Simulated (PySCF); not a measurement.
Gas-phase reaction: Ga2H6 + 4 (CH3)2NH ⇌ 2 Ga(CH3)3.NH3 + 2 CH3NH2

Method: PySCF energies plus ideal-gas RRHO corrections (1 bar). † marks an energy on the PBE0/def2-TZVP geometry and frequencies; other levels use their own. 6-31G* has spherical d functions here. All species are closed-shell singlets. B3LYP is the form with VWN-RPA correlation. Ga: all electrons, no relativistic terms. Adducts (Ga(CH3)3.NH3) have no counterpoise correction, and HF, PBE, BLYP, B3LYP and PBE0 lack dispersion. Ga2H6: computed as isolated molecules; such fragments, hydroxides, amides, oligomers or adducts are transient or little studied in the gas. The harmonic model lacks anharmonicity and excited electronic states, which grow with temperature; levels with a mode under 35 cm⁻¹ are left out. Internal rotation in (CH3)2NH, CH3NH2 is treated as a harmonic vibration of one conformer, which makes the entropy rough. Soft modes under 120 cm⁻¹ make the harmonic entropy rough for Ga(CH3)3.NH3.

ΔH° and ΔS° at 298 K: B3LYP/def2-TZVP† -349 kJ, -53 J/K; BLYP/def2-TZVP† -342 kJ, -53 J/K; HF/6-31G* -292 kJ, -57 J/K; HF/def2-TZVP† -326 kJ, -53 J/K.

With the heat capacities included, give log10 K (1 bar) at 600, 1000, 1400, 2000, 2500 K from B3LYP/def2-TZVP†, BLYP/def2-TZVP†, HF/6-31G*, HF/def2-TZVP†.


```
T (K)  B3LYP/def2-TZVP†  BLYP/def2-TZVP†  HF/6-31G*  HF/def2-TZVP†
-----  ----------------  ---------------  ---------  -------------
600                28.3             27.7       23.1           26.3
1000               16.9             16.6       13.8           15.8
1400               12.2             11.9        9.9           11.3
2000                8.6              8.4        7.0            8.0
2500                7.0              6.8        5.6            6.5
```
